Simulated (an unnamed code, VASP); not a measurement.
# Co (Cobalt) in two plane-wave programs, part 2 of 2

Aim: how closely do two programs agree when they are given the same cell, functional and k mesh? The cell is a member of a volume series, scaled by 1.015 from a relaxed one, so a pressure remains.

VASP 6.6.1 and the unnamed code.

So far. Step 3 (unnamed code: single point, PBEsol, volume scaled by 1.015): The run ends at a pressure of -2.50 GPa.

## (4) Comparison

Known differences besides the potentials themselves: the data sets hold 34 valence electrons in the unnamed code (default PAW (the set named soft_2) files) and 18 in VASP; the cutoff is 420 eV in the unnamed code and 450 eV in VASP; the unnamed code makes its cores anew for this functional, VASP keeps those of its PBE data sets; site moments are counted in spheres of each program's own size. Total energies have different zeros and are not compared.

Both answers:

```
                                        quantity  unnamed  VASP  difference
                                  pressure (GPa)   -2.50  -3.56       +1.06
pressure without the unnamed code's Pulay correction (GPa)   -2.71  -3.56       +0.86
                               total moment (μB)    3.14   3.13       +0.01
                              moment on Co1 (μB)    1.64   1.57       +0.06
                              moment on Co2 (μB)    1.64   1.57       +0.06
```

The unnamed code's pressure holds a Pulay correction of 0.21 GPa; VASP's holds none.

## (5) Further runs

Further runs change the set-up of one program: the unnamed code's method, potentials or start, or VASP's data sets, cutoff or form of LDA. The table gives the unnamed code less VASP for each quantity, since a change that brings one quantity closer may part another.

```
                                        run  pressure (GPa)  total moment (μB)  pressure without the unnamed code's Pulay correction (GPa)
                                   as above             1.1              0.014                                              0.86
                       cores kept as stored             1.1              0.014                                              0.84
  unnamed's larger PAW set (cutoff 1000 eV)            0.96              0.015
norm-conserving potentials (cutoff 1306 eV)             1.1              0.019                                              0.98
```

## (6) VASP: single point, PBEsol with D3(BJ), volume scaled by 1.015

A single point gives forces, pressure and levels at one fixed geometry, so differences don't come from the geometry; what else differs is listed under the comparison. The cell compared in this pair holds 20.42 Å³, against 20.94 Å³ for the pair before.

The input asks for a relaxation, which ended at its first step since no free force or stress exceeded the threshold; so it serves as a single point.

File INCAR:

```
SYSTEM = Co
PREC = Accurate
ENCUT = 450
EDIFF = 1E-06
NELM = 100
ISMEAR = 1
SIGMA = 0.15
LREAL = .FALSE.
ALGO = Normal
GGA = PS
IVDW = 12
NBANDS = 19
ISPIN = 2
MAGMOM = 2 2
LASPH = .TRUE.
LMAXMIX = 4
LORBIT = 11
LWAVE = .FALSE.
LCHARG = .FALSE.
KPAR = 8
IBRION = 2
NSW = 30
ISIF = 4
EDIFFG = -0.01
```

File POSCAR:

```
Co
1.0
    2.4442328232      0.0000000000      0.0000000000
   -1.2221164115      2.1167677175      0.0000000000
    0.0000000000      0.0000000000      3.9475248696
Co
2
Direct
    0.6666666667      0.3333333333      0.7500000000
    0.3333333333      0.6666666667      0.2500000000
```

File KPOINTS:

```
Automatic mesh
0
Gamma
21 21 12
0 0 0
```

PAW data sets: Co (PBE family, release 64).

Run with:

```sh
> mpirun -np 8 vasp_std
```

Numbers of over 12 decimals in the logs are rounded to 6 here.

The log of the run:

```text
[banner, memory and clock lines left out]
running    8 mpi-ranks, on    1 nodes
[...]
[... a notice as in an earlier step ...]

 [... a notice as in an earlier step ...]

 LDA part: xc-table for (Slater+PW92), standard interpolation
 POSCAR, INCAR and KPOINTS ok, starting setup
[...]
entering main loop
       N       E                     dE             d eps       ncg     rms          rms(c)
DAV:   1     0.746939700981E+02    0.74694E+02   -0.76089E+03 27192   0.119E+03
DAV:   2    -0.142986701073E+02   -0.88993E+02   -0.80244E+02 25865   0.210E+02
DAV:   3    -0.178502364626E+02   -0.35516E+01   -0.34341E+01 28288   0.524E+01
DAV:   4    -0.179048138636E+02   -0.54577E-01   -0.54540E-01 32310   0.557E+00
[...]
DAV:  11    -0.154716417578E+02    0.25594E-04   -0.24672E-05 31778   0.491E-02    0.299E-02
DAV:  12    -0.154716376132E+02    0.41446E-05   -0.30862E-06 28308   0.167E-02    0.172E-02
DAV:  13    -0.154716375525E+02    0.60732E-07   -0.20170E-06 22623   0.172E-02
   1 F= -.16280354E+02 E0= -.16280503E+02  d E =-.162804E+02  mag=     3.0945
[...]
reached required accuracy - stopping structural energy minimisation
```

From OUTCAR (step 6):

```text
 Edisp (eV)   -0.80872

  Total      -0.49401    -0.49401    -0.49088    -0.00000     0.00000     0.00000
  in kB     -38.75321   -38.75321   -38.50760    -0.00000     0.00000     0.00000
  external pressure =      -38.67 kB  Pullay stress =        0.00 kB

 POSITION                                       TOTAL-FORCE (eV/Angst)
 -----------------------------------------------------------------------------------
      1.22212      0.70559      2.96064        -0.000000      0.000000      0.000000
     -0.00000      1.41118      0.98688         0.000000     -0.000000      0.000000
 -----------------------------------------------------------------------------------
    total drift:                               -0.000000      0.000000     -0.000000

  FREE ENERGIE OF THE ION-ELECTRON SYSTEM (eV)
  ---------------------------------------------------
  free  energy   TOTEN  =       -16.2803542648 eV

  energy  without entropy=      -16.2807992242  energy(sigma->0) =      -16.28050258

 magnetization (x)
# of ion       s       p       d       tot
------------------------------------------
    1       -0.016  -0.053   1.620   1.552
    2       -0.016  -0.053   1.620   1.552
--------------------------------------------------
tot         -0.031  -0.105   3.240   3.104

[... 2 parts as in an earlier step ...]

[... 2 further parts left out ...]
[key lines of the parts left out:]
E-fermi :  10.9415
```

## (7) the unnamed code: single point, PBEsol with D3(BJ), volume scaled by 1.015

The same cell, functional, mesh and smearing now go to the unnamed code, which takes its cutoff from its data sets.

The cell is a member of a volume series, scaled by 1.015 from a relaxed one, so a pressure remains.

File input.yaml:

```yaml
crystal:
  lattice:
    - [2.44423282, 0.0, 0.0]
    - [-1.22211641, 2.11676772, 0.0]
    - [0.0, 0.0, 3.94752487]
  atoms:
    - { symbol: Co, position: [0.66666667, 0.33333333, 0.75], spin: 2.0 }
    - { symbol: Co, position: [0.33333333, 0.66666667, 0.25], spin: 2.0 }
hamiltonian:
  xc: pbesol
  pseudopotentials: { kind: paw }
  dispersion: d3bj
magnetization:
  spin_polarized: true
kpoints:
  mp_grid: { grid: [21, 21, 12] }
scf:
  occupations: { method: methfessel_paxton, width: 0.15 }
  n_extra_bands: 8
output:
  forces: true
  stress: true
  eigenvalues: true
```

Run with:

```sh
> dft run input.yaml --threads 2 --pin off --max-ram 4608MiB --backend cpu --events-out ev --progress --plain --runs-dir out
```

The log of the run:

```text
[...]
Crystal: 2 atoms, lattice volume = 20.424 Å³
Basis set: ecut = 420 eV, 391 PW (Γ), exchange–correlation on 36×36×54 points (8 copies of the dense FFT grid, shifted against one another)
Bands: 25, of which v1, the nominal top of the filled ones, is band 17 counted from 1 (16 counted from 0)
Symmetry: 24 space group operations
[...]
k-point 1 ↑: bands = [... 13 lower, 17.5706, 17.5706, 18.0315, 18.0315, 19.2123, 19.2123, 19.3725, 27.2010, ... 4 higher]
  k-point 2 ↑: bands = [... 13 lower, 17.5093, 17.5093, 18.1632, 18.1632, 18.6925, 19.1983, 19.1983, 28.3115, ... 4 higher]
  k-point 335 ↓: bands = [... 13 lower, 17.9810, 19.6668, 19.6668, 21.0668, 21.0668, 26.5648, 26.5648, 28.3312, ... 4 higher]
[key lines of the parts left out:]
SCF converged after 12 iterations
Magnetization: 3.1066 μB (18.5533 up, 15.4467 down)
Free energy (F): -10186.791066 eV
Fermi energy:    19.898063 eV
P = ⅓ Tr σ = -2.6597 GPa (-26.597 kbar)
```

Wall time 26 s (2 threads of Arm Neoverse N1, shared host); peak memory 0.53 GiB.

The run ends at a pressure of -2.66 GPa.

## (8) Differences

Both answers:

```
                                        quantity  unnamed  VASP  difference
                                  pressure (GPa)   -2.66  -3.87       +1.21
pressure without the unnamed code's Pulay correction (GPa)   -2.87  -3.87       +1.00
                               total moment (μB)    3.11   3.09       +0.01
                              moment on Co1 (μB)    1.62   1.55       +0.06
                              moment on Co2 (μB)    1.62   1.55       +0.06
```

The unnamed code's pressure holds a Pulay correction of 0.21 GPa; VASP's holds none.

## (9) Further runs

Further runs change the set-up of one program: the unnamed code's method, potentials or start, or VASP's data sets, cutoff or form of LDA. The table gives the unnamed code less VASP for each quantity, since a change that brings one quantity closer may part another.

```
                                        run  pressure (GPa)  total moment (μB)  pressure without the unnamed code's Pulay correction (GPa)
                                   as above             1.2              0.012                                              1.00
                       cores kept as stored             1.2              0.012                                              0.98
  unnamed's larger PAW set (cutoff 1000 eV)             1.1              0.013
norm-conserving potentials (cutoff 1306 eV)             1.2              0.015                                               1.1
```

Wall times of the further runs, in the table's order: the unnamed code 25 s, the unnamed code 86 s and the unnamed code 82 s, on 2 threads of Arm Neoverse N1, shared host.

## (10) VASP: relaxation, r2SCAN with rVV10

This run makes the geometry at which the two programs are then compared. The cell compared in this pair holds 20.71 Å³, against 20.42 Å³ for the pair before.

Edit INCAR of step 6 so:

```diff
@@ -9,4 +9,8 @@
 ALGO = Normal
-GGA = PS
-IVDW = 12
+METAGGA = R2SCAN
+LUSE_VDW = .TRUE.
+IVDW_NL = 2
+BPARAM = 11.95
+CPARAM = 0.0093
+LASPH = .TRUE.
 NBANDS = 19
@@ -14,3 +18,2 @@
 MAGMOM = 2 2
-LASPH = .TRUE.
 LMAXMIX = 4
```

File POSCAR:

```
Co
1.0
    2.4501986905      0.0000000000      0.0000000000
   -1.2250993453      2.1219343104      0.0000000000
    0.0000000000      0.0000000000      3.9839755652
Co
2
Direct
    0.6666666667      0.3333333333      0.7500000000
    0.3333333333      0.6666666667      0.2500000000
```

KPOINTS is that of step 6.

Run with:

```sh
> mpirun -np 8 vasp_std
```

The log of the run:

```text
[banner, memory and clock lines left out]
running    8 mpi-ranks, on    1 nodes
[...]
[... a notice as in an earlier step ...]

|                                                                             |
|               ----> ADVICE to this user running VASP <----                  |
|                                                                             |
|     You have switched on vdW-DFT.                                           |
|     This routine was written and supplied by Jiri Klimes. We recommend      |
|     that you carefully read and cite the following publications:            |
|       J. Klimes, D.R. Bowler, A. Michelides                                 |
|          J. Phys.: Cond Matt. 22 022201 (2010)                              |
|       J. Klimes, D.R. Bowler, A. Michelides                                 |
|          Phys. Rev. B. 83, 195131 (2011)                                    |
|     and references therein.                                                 |
[...]
DAV:   5    -0.260153596612E+02    0.19482E-06   -0.45917E-07 13776   0.828E-03
Total rVV10 correction in eV:      0.3888299    21.1181590
Total rVV10 correction in eV:      0.3888299    21.1181590
Total rVV10 correction in eV:      0.3888299    21.1181590
Total rVV10 correction in eV:      0.3888299    21.1181590
Total rVV10 correction in eV:      0.3888299    21.1181590
Total rVV10 correction in eV:      0.3888299    21.1181590
Total rVV10 correction in eV:      0.3888299    21.1181590
Total rVV10 correction in eV:      0.3888299    21.1181590
Total rVV10 correction in eV:      0.3888299    21.1181590
Total rVV10 correction in eV:      0.3888299    21.1181590
Total rVV10 correction in eV:      0.3888299    21.1181590
Total rVV10 correction in eV:      0.3888299    21.1181590
Total rVV10 correction in eV:      0.3888299    21.1181590
Total rVV10 correction in eV:      0.3888299    21.1181590
Total rVV10 correction in eV:      0.3888299    21.1181590
Total rVV10 correction in eV:      0.3888299    21.1181590
   2 F= -.26015360E+02 E0= -.26015290E+02  d E =-.189001E-04  mag=     3.4364
 trial-energy change:   -0.000019  1 .order   -0.000022   -0.000041   -0.000002
 step:   1.0573(harm=  1.0573)  dis= 0.00000  next Energy=   -26.015363 (dE=-0.219E-04)
 reached required accuracy - stopping structural energy minimisation
```

Parts of OUTCAR (step 10):

```text
  Total        0.4852833      0.4852833      0.4825330     -0.0000000     -0.0000000      0.0000000
  in kB       37.5366920     37.5366920     37.3239567     -0.0000000     -0.0000000      0.0000000
  external PRESSURE =      37.4657803 kB  Pullay stress =       0.0000000 kB

 POSITION                                       TOTAL-FORCE (eV/Angst)
 -----------------------------------------------------------------------------------
      1.22560      0.70760      2.98554         0.000000     -0.000000      0.000000
     -0.00000      1.41520      0.99518        -0.000000      0.000000      0.000000
 -----------------------------------------------------------------------------------
    total drift:                                0.000000     -0.000000     -0.000000

  FREE ENERGIE OF THE ION-ELECTRON SYSTEM (eV)
  ---------------------------------------------------
  free  energy   TOTEN  =       -26.0153596612 eV

  energy  without entropy=      -26.0151505144  energy(sigma->0) =      -26.01528995

 magnetization (x)
# of ion       s       p       d       tot
------------------------------------------
    1       -0.013  -0.087   1.872   1.772
    2       -0.013  -0.087   1.872   1.772
--------------------------------------------------
tot         -0.026  -0.174   3.743   3.543

[... 2 parts as in an earlier step ...]

[... 2 further parts left out ...]
[key lines of the parts left out:]
E-fermi :  10.9787
```

SCAN-type functionals tend to overstate the moments of itinerant magnets.

## (11) the unnamed code: single point, r2SCAN with rVV10, volume scaled by 0.985

The same cell, functional, mesh and smearing now go to the unnamed code, which takes its cutoff from its data sets.

The structure compared here is the end of the VASP relaxation.

input.yaml, the sections that differ from step 7:

```yaml
crystal:
  lattice:
    - [2.45119903, 0.0, 0.0]
    - [-1.22559952, 2.12280063, 0.0]
    - [0.0, 0.0, 3.98072449]
  atoms:
    - { symbol: Co, position: [0.66666667, 0.33333333, 0.75], spin: 2.0 }
    - { symbol: Co, position: [0.33333333, 0.66666667, 0.25], spin: 2.0 }
hamiltonian:
  xc: r2scan
  pseudopotentials: { kind: paw }
  dispersion: rvv10
# magnetization, kpoints, scf, output: as in step 7
```

Run with:

```sh
> dft run input.yaml --threads 2 --pin off --max-ram 4608MiB --backend cpu --events-out ev --progress --plain --runs-dir out
```

The log of the run:

```text
[...]
Crystal: 2 atoms, lattice volume = 20.713 Å³
Basis set: ecut = 500 eV, 549 PW (Γ), exchange–correlation on 80×80×144 points (64 copies of the dense FFT grid, shifted against one another)
Bands: 25, of which v1, the nominal top of the filled ones, is band 17 counted from 1 (16 counted from 0)
Symmetry: 24 space group operations
[...]
k-point 1 ↑: bands = [... 13 lower, 16.6780, 16.6780, 17.1117, 17.1117, 18.2308, 18.2308, 19.0661, 26.7483, ... 4 higher]
  k-point 2 ↑: bands = [... 13 lower, 16.6210, 16.6210, 17.2363, 17.2363, 18.2164, 18.2164, 18.3024, 27.9277, ... 4 higher]
  k-point 335 ↓: bands = [... 13 lower, 17.6642, 19.7047, 19.7047, 21.1491, 21.1491, 26.3937, 26.3937, 28.2056, ... 4 higher]
[key lines of the parts left out:]
SCF converged after 15 iterations
Magnetization: 3.4509 μB (18.7254 up, 15.2746 down)
Free energy (F): -10261.226725 eV
Fermi energy:    19.791813 eV
P = ⅓ Tr σ = 3.6926 GPa (36.926 kbar)
```

Run time: 70 s. Hardware: 2 threads; peak memory 0.65 GiB; 2.3 min of CPU time.

The run ends at a pressure of 3.69 GPa.

## (12) Differences

What differs besides the data sets and the points named for the pairs above, as far as they apply: VASP keeps PBE cores, the unnamed code makes them for the functional; the cutoff is 500 eV in the unnamed code and 450 eV in VASP. Total energies have different zeros and are not compared.

The two programs side by side:

```
                                        quantity  unnamed  VASP  difference
                                  pressure (GPa)    3.69  3.75       -0.05
pressure without the unnamed code's Pulay correction (GPa)    3.55  3.75       -0.20
                               total moment (μB)    3.45  3.44       +0.01
                              moment on Co1 (μB)    1.86  1.77       +0.09
                              moment on Co2 (μB)    1.86  1.77       +0.09
```

The unnamed code's pressure holds a Pulay correction of 0.14 GPa; VASP's holds none.

## (13) Summary of results

```yaml
difference_in_pressure_single_point_pbesol_volume_scaled_by_1p015: 1.1 GPa
difference_in_pressure_single_point_pbesol_with_d3_bj_volume_scaled_by_1p015: 1.2 GPa
difference_in_total_moment_single_point_r2scan_with_rvv10_volume_scaled_by_0p985: 0.014 μB
```

What this shows: The difference in pressure is 1.2 GPa (single point, PBEsol with D3(BJ), volume scaled by 1.015), beyond the 1 GPa picked in this series as the mark of a large difference. Single point, PBEsol, volume scaled by 1.015, norm-conserving potentials (cutoff 1306 eV): the difference in total moment goes from 0.014 to 0.019 μB. For single point, PBEsol with D3(BJ), volume scaled by 1.015, no further run moves any of the tabulated differences by more than a quarter of its size. 10 further runs of this series are not shown here. How closely two codes agree says nothing of how well the functional describes the real material.

[Lines on the potential files, build, host, timing and source positions are cut from VASP's logs without a mark.]

[Logs are printed without paths, hosts, clocks, repeated set-up lines and the standing remarks that a program may print on its own settings, such as how far it seeks lower states.]

[Hosts, paths, dates, database ids (printed as entryN), source tags and the programs' standing remarks are cut or masked in the printed files.]
